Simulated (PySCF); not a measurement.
C₄H₅BO₂, SMILES C1=COB(C=C)O1. Atoms are numbered in the order given.

```xyz
12

C     -0.3661     2.6817     0.0000
C      0.5856     1.7390     0.0000
B      0.2423     0.2260     0.0000
O     -1.0417    -0.2996     0.0000
C     -0.8831    -1.6649     0.0000
C      0.4229    -1.9667     0.0000
O      1.1641    -0.8084     0.0000
H     -1.4288     2.4125     0.0000
H     -0.1307     3.7523     0.0000
H      1.6387     2.0452     0.0000
H     -1.7733    -2.2911     0.0000
H      0.9484    -2.9198     0.0000
```
Charge 0, spin multiplicity 1.

Coordinates come from a ωB97X-D3(BJ)/def2-SVP optimisation. This is a generated structure with no PubChem entry under its InChIKey; it may be hypothetical. The values are those of a single conformer.

These are PBE/pcSseg-1 run with PySCF values and carry that method's errors.

GIAO shieldings, no solvent; atoms listed in one row are averaged. δ = σ(ref) − σ: ¹³C against TMS (σ = 182.0 ppm); ¹¹B against BF3 (σ = 83.9 ppm); ¹⁷O against H2O (σ = 334.3 ppm); ¹H against TMS (σ = 31.49 ppm), references at their B3LYP-D3(BJ)/def2-TZVP geometries, non-relativistic.

Computed chemical shifts:
```json
[
 {"nucleus": "¹³C", "atoms": "C1", "count": "1", "δ (ppm)": "146.2"},
 {"nucleus": "¹³C", "atoms": "C5, C6", "count": "2", "δ (ppm)": "140.7"},
 {"nucleus": "¹³C", "atoms": "C2", "count": "1", "δ (ppm)": "134.3"},
 {"nucleus": "¹¹B", "atoms": "B3", "count": "1", "δ (ppm)": "15.8"},
 {"nucleus": "¹⁷O", "atoms": "O7", "count": "1", "δ (ppm)": "244.4"},
 {"nucleus": "¹⁷O", "atoms": "O4", "count": "1", "δ (ppm)": "236.5"},
 {"nucleus": "¹H", "atoms": "H11, H12", "count": "2", "δ (ppm)": "7.33"},
 {"nucleus": "¹H", "atoms": "H8", "count": "1", "δ (ppm)": "7.07"},
 {"nucleus": "¹H", "atoms": "H10", "count": "1", "δ (ppm)": "6.67"},
 {"nucleus": "¹H", "atoms": "H9", "count": "1", "δ (ppm)": "6.64"}
]
```
